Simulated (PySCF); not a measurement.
Gas-phase reaction: Br2 + SiH2 ⇌ SiH2Br2

Computed with PySCF and rigid-rotor harmonic-oscillator thermochemistry at 1 bar. Table values come from the NASA 1993 polynomials. † marks an energy on the PBE0/def2-TZVP geometry and frequencies; other levels use their own. CCSD(T) freezes the core. 6-31G* has spherical d functions here. All species are closed-shell singlets. B3LYP is the form with VWN-RPA correlation. Br: all electrons, no relativistic terms. CCSD(T) isn't extrapolated to the basis-set limit. The table's entry may be an old estimate for SiH2, SiH2Br2 (not checked at source).

```json
[
 {"level": "table", "ΔH°(298 K), kJ": "-466.6"},
 {"level": "B3LYP/6-31G*", "ΔH°(298 K), kJ": "-458.6"},
 {"level": "CCSD(T)/def2-SVP†", "ΔH°(298 K), kJ": "-474.2"},
 {"level": "CCSD(T)/def2-TZVPP†", "ΔH°(298 K), kJ": "[?]"},
 {"level": "HF/6-31G*", "ΔH°(298 K), kJ": "-480.7"},
 {"level": "HF/def2-TZVP†", "ΔH°(298 K), kJ": "[?]"},
 {"level": "PBE/def2-TZVP†", "ΔH°(298 K), kJ": "-477.4"},
 {"level": "PBE0/def2-TZVP", "ΔH°(298 K), kJ": "[?]"},
 {"level": "r2SCAN/def2-TZVP†", "ΔH°(298 K), kJ": "-517.9"},
 {"level": "ωB97X-V/def2-TZVP†", "ΔH°(298 K), kJ": "[?]"}
]
```

Task: Fill in the missing entries.

Result: 
- CCSD(T)/def2-TZVPP†, ΔH°(298 K), kJ: -490.2
- HF/def2-TZVP†, ΔH°(298 K), kJ: -489.7
- PBE0/def2-TZVP, ΔH°(298 K), kJ: -499.3
- ωB97X-V/def2-TZVP†, ΔH°(298 K), kJ: -504.3
